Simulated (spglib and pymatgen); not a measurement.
Film: K2RuCl6, Fm-3m (No. 225), a = b = c = 9.7441 Å, α = β = γ = 90.00°.

Substrate: CaF2, Fm-3m (No. 225), a = b = c = 5.5160 Å, α = β = γ = 90.00°; face (001).

Q: How well do low-index faces of K2RuCl6 match CaF2 (001)? Give a small common cell within about 3 % in length and 1 % in angle.

A: One answer among several that fit: lattice matching after Zur and McGill, cells up to 250 Å², about 3 % in length and 1 % in angle, strain as put on the film; geometry alone, chemistry at the interface ignored.

| film face | film meshes | substrate meshes | area (Å²) | side 1 (Å) | side 2 (Å) | angle (°) | strain 1 (%) | strain 2 (%) |
|---|---|---|---|---|---|---|---|---|
| (001) | 4 | 13 | 197.8 | 14.06 | 14.06 | 90.0 | +2.1 | +2.1 |
| (110) | none | – | – | – | – | – | – | – |
| (111) | none | – | – | – | – | – | – | – |
| (211) | none | – | – | – | – | – | – | – |

CaF2: Coordinates from mp-2741 of the Materials Project (computed, not measured).

The structure is the DFT-relaxed one (GGA, GGA+U or r2SCAN) of Materials Project entry mp-23471. Analysis: spglib and pymatgen, 0.01 Å.
